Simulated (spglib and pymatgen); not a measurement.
Space group P321 (No. 150); a = b = 9.7120 Å, c = 6.2759 Å, α = β = 90.00°, γ = 120.00°

```
atom  site  symmetry       x       y       z
----  ----  --------  ------  ------  ------
K       3e       .2.  0.0000  0.6178  0.0000
K       3f       .2.  0.7055  0.7055  0.5000
S       2c       3..  0.0000  0.0000  0.1740
S       2d       3..  0.6667  0.3333  0.2549
S       2d       3..  0.3333  0.6667  0.4009
O       6g         1  0.1259  0.1580  0.2342
O       6g         1  0.5096  0.2044  0.1943
O       6g         1  0.1689  0.6131  0.3457
```

**Question.** Generate every atomic position in the conventional cell.

**Answer.** 30 atoms, in fractional coordinates:

| atom | x | y | z |
|---|---|---|---|
| K | 0.0000 | 0.6178 | 0.0000 |
| K | 0.3822 | 0.3822 | 0.0000 |
| K | 0.6178 | 0.0000 | 0.0000 |
| K | 0.0000 | 0.2945 | 0.5000 |
| K | 0.2945 | 0.0000 | 0.5000 |
| K | 0.7055 | 0.7055 | 0.5000 |
| S | 0.0000 | 0.0000 | 0.1740 |
| S | 0.0000 | 0.0000 | 0.8260 |
| S | 0.3333 | 0.6667 | 0.7451 |
| S | 0.6667 | 0.3333 | 0.2549 |
| S | 0.3333 | 0.6667 | 0.4009 |
| S | 0.6667 | 0.3333 | 0.5991 |
| O | 0.0321 | 0.8741 | 0.2342 |
| O | 0.1259 | 0.1580 | 0.2342 |
| O | 0.1580 | 0.1259 | 0.7658 |
| O | 0.8420 | 0.9679 | 0.2342 |
| O | 0.8741 | 0.0321 | 0.7658 |
| O | 0.9679 | 0.8420 | 0.7658 |
| O | 0.2044 | 0.5096 | 0.8057 |
| O | 0.3052 | 0.7956 | 0.8057 |
| O | 0.4904 | 0.6948 | 0.8057 |
| O | 0.5096 | 0.2044 | 0.1943 |
| O | 0.6948 | 0.4904 | 0.1943 |
| O | 0.7956 | 0.3052 | 0.1943 |
| O | 0.1689 | 0.6131 | 0.3457 |
| O | 0.3869 | 0.5558 | 0.3457 |
| O | 0.4442 | 0.8311 | 0.3457 |
| O | 0.5558 | 0.3869 | 0.6543 |
| O | 0.6131 | 0.1689 | 0.6543 |
| O | 0.8311 | 0.4442 | 0.6543 |

Structure: Materials Project mp-541581, relaxed with DFT. By spglib and pymatgen, symprec 0.01 Å.
